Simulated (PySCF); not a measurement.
Gas-phase reaction: 2 Al(CH3)3 + 2 CH3 = 2 AlH(CH3)2 + C4H10 (isobutane)

Energies from PySCF, thermal terms from the rigid-rotor harmonic-oscillator model, ideal gas at 1 bar. † marks an energy on the PBE0/def2-TZVP geometry and frequencies; other levels use their own. MP2 and CCSD(T) freeze the core. 6-31G* has spherical d functions here. Open shells (unrestricted): CH3 (multiplicity 2); the rest are closed-shell singlets. B3LYP is the form with VWN-RPA correlation. Methyl groups turn as free rotors in Al(CH3)3, AlH(CH3)2. AlH(CH3)2: computed as isolated molecules; such fragments, hydroxides, amides, oligomers or adducts are transient or little studied in the gas. MP2 isn't extrapolated to the basis-set limit; its ΔH°(298 K) is -334.3 kJ in def2-SVP and -309.9 kJ in def2-TZVPP. CCSD(T) isn't extrapolated to the basis-set limit. The harmonic model lacks anharmonicity and excited electronic states, which grow with temperature; levels with a mode under 35 cm⁻¹ are left out. Internal rotation in C4H10 (isobutane) is treated as a harmonic vibration of one conformer, which makes the entropy rough.

```json
[
 {"level": "B3LYP/6-31G*", "ΔE electronic, kJ": "-335", "ΔH°(298 K), kJ": "-309", "ΔS°(298 K), J/K": "-171", "ΔG°(1800 K), kJ": "10"},
 {"level": "BLYP/def2-TZVP†", "ΔE electronic, kJ": "-289", "ΔH°(298 K), kJ": "-263", "ΔS°(298 K), J/K": "-170", "ΔG°(1800 K), kJ": "54"},
 {"level": "CCSD(T)/def2-SVP†", "ΔE electronic, kJ": "-351", "ΔH°(298 K), kJ": "-326", "ΔS°(298 K), J/K": "-170", "ΔG°(1800 K), kJ": "-9"},
 {"level": "HF/6-31G*", "ΔE electronic, kJ": "-236", "ΔH°(298 K), kJ": "-204", "ΔS°(298 K), J/K": "-178", "ΔG°(1800 K), kJ": "135"},
 {"level": "HF/def2-TZVP†", "ΔE electronic, kJ": "-207", "ΔH°(298 K), kJ": "-181", "ΔS°(298 K), J/K": "-170", "ΔG°(1800 K), kJ": "135"},
 {"level": "MP2/def2-SVP†", "ΔE electronic, kJ": "-360", "ΔH°(298 K), kJ": "-334", "ΔS°(298 K), J/K": "-170", "ΔG°(1800 K), kJ": "-18"},
 {"level": "MP2/def2-TZVPP†", "ΔE electronic, kJ": "-336", "ΔH°(298 K), kJ": "-310", "ΔS°(298 K), J/K": "-170", "ΔG°(1800 K), kJ": "7"},
 {"level": "PBE/def2-TZVP†", "ΔE electronic, kJ": "-319", "ΔH°(298 K), kJ": "-294", "ΔS°(298 K), J/K": "-170", "ΔG°(1800 K), kJ": "23"},
 {"level": "LDA/def2-TZVP†", "ΔE electronic, kJ": "-412", "ΔH°(298 K), kJ": "-387", "ΔS°(298 K), J/K": "-170", "ΔG°(1800 K), kJ": "-70"},
 {"level": "ωB97X-V/def2-TZVP†", "ΔE electronic, kJ": "-340", "ΔH°(298 K), kJ": "-314", "ΔS°(298 K), J/K": "-170", "ΔG°(1800 K), kJ": "2"}
]
```
ΔH° is lowest at LDA/def2-TZVP† and highest at HF/def2-TZVP†. No reference value is set beside these.
